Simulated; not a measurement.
## Input and output of a self-consistent single point for Fe3Ag (I4/mmm, 4 atoms in the cell) (unnamed code)

Level of theory: PBE (plane waves, PAW; the unnamed code).

This input was run:

Input for the unnamed code:
```yaml
crystal:
  lattice:
    - [-1.77137900, 1.77137900, 3.94564800]
    - [1.77137900, -1.77137900, 3.94564800]
    - [1.77137900, 1.77137900, -3.94564800]
  atoms:
    - { symbol: Fe, position: [0.50000000, 0.50000000, 0.00000000], spin: 4.0 }
    - { symbol: Fe, position: [0.75000000, 0.25000000, 0.50000000], spin: 4.0 }
    - { symbol: Fe, position: [0.25000000, 0.75000000, 0.50000000], spin: 4.0 }
    - { symbol: Ag, position: [0.00000000, 0.00000000, 0.00000000] }
basis:
  ecutwfc: 420.0
kpoints:
  mp_grid: { grid: [9, 9, 9] }
hamiltonian:
  xc: pbe
  pseudopotentials: { kind: paw }
magnetization:
  spin_polarized: true
scf:
  occupations: { method: cold, width: 0.05 }
output:
  forces: true
  eigenvalues: true
  stress: true
```

Output, abridged:

```
WARN dft: RAYON_NUM_THREADS=1 ignored (pool sized by the plan → 1); use --threads N
Pseudopotentials: kind: paw
Pseudopotential: Fe, paw, valence charge 16
Pseudopotential: Ag, paw, valence charge 19
Crystal: 4 atoms, lattice volume = 49.522 Å³
Basis set: ecut = 420 eV, 981 PW (Γ), exchange–correlation on 64×64×64 points (8 copies of the dense FFT grid, shifted against one another)
Bands: 48, of which v1, the nominal top of the filled ones, is band 34 counted from 1 (33 counted from 0)
Symmetry: 16 space group operations
Space group: I4/mmm (ITA 139), of the structure as read, at distance tolerance 3.7e-5 Å
Magnetic group: BNS 139.531 (UNI 1191), of the structure as read, at distance tolerance 3.7e-5 Å
k-points: 75 of 729
Initial density: superposition of atomic densities (chi_scale 0.1, normalization cell)
Starting moments: Σ|m| = 12 μB on 3 of 4 sites
Initial wavefunctions: pseudopotential atomic-orbital guess
Eigensolver: davidson
Functional: x = pbe(κ = 0.804, μ = 0.2195149727645171), c = pbe(β = 0.06672455060314922)
SCF iter   1: F=—  HF=-21031.139992 eV  |F-HF|=—  |Δ(HF+E_count)|=         —  Δρ=1.24e-1 (↑1.24e-1 ↓1.15e-1)  dr2=1.18e1  dr2_m=4.38e0  M=8.071 μB ∫|m|=8.302 μB  β_m=0.30  ethr=3.10e-3  ⟨swp⟩=6.7  Hψ=25200  notcnv=0  defer=7
Mixer restart at iter 1: flushing history
all-band conjugate gradients solve this SCF's bands
preconditioner: auto → Kerker (q_TF=auto, 2.869 Å⁻¹)
spin=Collinear: Kerker preconditioning applied to the charge; magnetization (m = ρ↑ − ρ↓) channel mixes plain (no charge-response kernel on spin).
SCF iter   2: F=—  HF=-21029.861353 eV  |F-HF|=—  |Δ(HF+E_count)|=    1.28e0  Δρ=7.01e-2 (↑7.01e-2 ↓7.00e-2)  dr2=3.06e0  dr2_m=1.78e0  M=8.141 μB ∫|m|=8.427 μB  β_m=0.49  ethr=3.10e-3  ⟨swp⟩=2.1  Hψ=12751  notcnv=0  defer=783
   [... lines left out ...]
SCF iter  14: F=—  HF=-21030.369351 eV  |F-HF|=—  |Δ(HF+E_count)|=   4.65e-8  S|Δr|=    0.00e0  Δρ=2.07e-5 (↑1.11e-5 ↓2.07e-5)  dr2=4.43e-7  dr2_m=1.49e-8  M=7.680 μB ∫|m|=8.194 μB  β_m=0.79  ethr=3.80e-9  ⟨swp⟩=1.0  Hψ=6450  notcnv=0  defer=793
SCF iter  15: F=—  HF=-21030.369351 eV  |F-HF|=—  |Δ(HF+E_count)|=   8.04e-9  S|Δr|=    0.00e0  Δρ=2.53e-5 (↑1.23e-5 ↓2.53e-5)  dr2=7.23e-7  dr2_m=3.47e-8  M=7.680 μB ∫|m|=8.194 μB  β_m=0.89  ethr=6.61e-10  ⟨swp⟩=2.0  Hψ=7571  notcnv=0  defer=793
SCF iter  16: F=—  HF=-21030.369351 eV  |F-HF|=—  |Δ(HF+E_count)|=   1.88e-8  S|Δr|=    0.00e0  Δρ=1.29e-5 (↑7.91e-6 ↓1.29e-5)  dr2=2.11e-7  dr2_m=8.69e-9  M=7.680 μB ∫|m|=8.194 μB  β_m=0.72  ethr=6.61e-10  ⟨swp⟩=1.0  Hψ=6407  notcnv=0  defer=793
SCF iter  17: F=-21030.369351 eV  HF=-21030.369351 eV  |F-HF|=1.52e-9  |Δ(HF+E_count)|=   9.98e-9  S|Δr|=    0.00e0  Δρ=1.73e-6 (↑1.73e-6 ↓5.63e-7)  dr2=1.69e-9  dr2_m=3.47e-10  M=7.680 μB ∫|m|=8.194 μB  ethr=1.49e-10  ⟨swp⟩=8.7  Hψ=27396  notcnv=0
SCF 1 converged in 17 iterations: F = -21030.369351 eV  dr2 = 1.69e-9
Stability not checked (fill_not_monotonic)
SCF converged after 17 iterations
Magnetization: 7.6801 μB (37.3400 up, 29.6600 down)
Absolute magnetization: 8.1947 μB (∫|ρ↑−ρ↓|, with the PAW one-centre terms)
Spin contamination: 0.1868 ħ² per cell (⟨S²⟩ above its minimum at these occupations)
Per-site moments (μB) at R_I (Å): [(2.571038949629933, 1.0333571349349424), (2.5793876173498376, 1.0333571349349424), (2.5793876173498376, 1.0333571349349424), (0.10201379026637582, 1.0333571349349424)]
Free energy (F): -21030.369351 eV
Harris-Foulkes:  -21030.369351 eV  (|F-HF|=1.52e-9)
Internal energy: -21030.369889 eV  (E = F + TS)
E sigma→0 (E₀):  -21030.369531 eV
Entropy (-TS):   0.000537 eV (0.134 meV/atom)
Fermi energy:    19.189777 eV
Step filling:    the computed levels leave a gap of 0.0078 eV = 0.2 smearing widths
--- Per-component energies (eV) ---
  E_band       = -824.120326
  E_kinetic    = 1578.398018
  E_local      = -8245.230840  (includes V_loc(G=0)·N_el)
  E_nonlocal   = 741.791713
  E_hartree    = 3552.017702
  E_xc         = -539.153813
  E_vxc        = -691.244000  (∫ρ·V_xc dr)
  E_paw        = -8003.449673  (= ΣΔE_a)
  E_vpaw       = -1311.872046  (= ΣTr[D̂ρ^β])
  E_aug_tail   = 0.002766  (compensation charges beyond the density's cutoff)
  E_ewald      = -10114.745762
  E_smearing   = 0.000537  (= −TS)
  E_closure    = -0.000000  (closes the sum)
  Σ components = -21030.369351   (vs F -21030.369351, Δ=0.00e0)
--- Forces (eV/Å), atoms counted from 1 ---
  atom   1  Fe    -0.00000000     0.00000000    -0.00000000
   [... zero for the other atoms too ...]
  max |Σ_I F_I| component: 6.94e-18 eV/Å
--- Stress (GPa, compression-positive) ---
       18.591518       0.000000       0.000000
        0.000000      18.591518       0.000000
        0.000000       0.000000       6.912018
  P = ⅓ Tr σ = 14.6984 GPa (146.984 kbar)
  The stress holds the Pulay correction. Without it, at fixed plane waves, as pw.x and ABINIT print it: P = 14.6050 GPa
--- Band table (eV; the first three rows and the last of 150) ---
  k-point 0 ↑: bands = ["-73.7424", "-69.0907", "-69.0403", "-69.0302", "-37.2236", "-37.2236", "-37.1677", "-35.2597", "-35.2327", "-35.2327", "-35.2027", "-35.1540", "-35.1540", "-34.9450", "-34.9450", "-34.8227", "10.3246", "12.5728", "12.6137", [...]
  k-point 1 ↑: bands = ["-73.7422", "-69.0873", "-69.0406", "-69.0333", "-37.2252", "-37.2203", "-37.1670", "-35.2564", "-35.2441", "-35.2377", "-35.1930", "-35.1577", "-35.1279", "-34.9727", "-34.9431", "-34.8231", "10.6583", "12.7531", "12.7540", [...]
  k-point 2 ↑: bands = ["-73.7420", "-69.0784", "-69.0416", "-69.0410", "-37.2294", "-37.2174", "-37.1656", "-35.2621", "-35.2474", "-35.2439", "-35.1790", "-35.1674", "-35.0615", "-35.0426", "-34.9384", "-34.8246", "11.5703", "12.9639", "13.1676", [...]
  k-point 74 ↓: bands = ["-73.6086", "-66.0834", "-66.0610", "-66.0287", "-37.0836", "-37.0827", "-37.0378", "-32.3054", "-32.3039", "-32.2460", "-32.2026", "-32.1987", "-32.1899", "-32.0949", "-32.0524", "-32.0441", "12.3246", "12.6378", "13.1444", [...]
```

The run converged in 17 iterations.

The starting cell was generated: these elements placed on a structure prototype, without a prior relaxation; it need not be a known phase or ordering of this composition. Its lattice was rescaled by a random factor within 2.5 % of one. The magnetic order is the one reached from the typed start; others were not searched systematically. With a pressure of about 15 GPa the cell is away from its equilibrium volume at this level. The unnamed code's pressure includes its estimate of the finite-basis (Pulay) stress.
